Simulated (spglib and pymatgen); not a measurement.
Space group P-1 (No. 2); a = 4.595 Å, b = 7.666 Å, c = 8.084 Å, α = 66.06°, β = 86.15°, γ = 80.40°

| atom | site | symmetry | x | y | z |
|---|---|---|---|---|---|
| Pd | 1a | -1 | 0.0000 | 0.0000 | 0.0000 |
| Se | 2i | 1 | 0.0537 | 0.5177 | 0.7577 |
| Se | 2i | 1 | 0.1530 | 0.7316 | 0.2822 |
| Se | 2i | 1 | 0.1675 | 0.2186 | 0.4891 |
| Br | 2i | 1 | 0.6144 | 0.1642 | 0.1362 |

Question: Expand the sites to the full conventional cell.

Answer: 9 atoms, in fractional coordinates:

```tsv
atom	x	y	z
Pd	0.0000	0.0000	0.0000
Se	0.0537	0.5177	0.7577
Se	0.9463	0.4823	0.2423
Se	0.1530	0.7316	0.2822
Se	0.8470	0.2684	0.7178
Se	0.1675	0.2186	0.4891
Se	0.8325	0.7814	0.5109
Br	0.3856	0.8358	0.8638
Br	0.6144	0.1642	0.1362
```

Coordinates from mp-568146 of the Materials Project (computed, not measured). By spglib and pymatgen, symprec 0.01 Å.
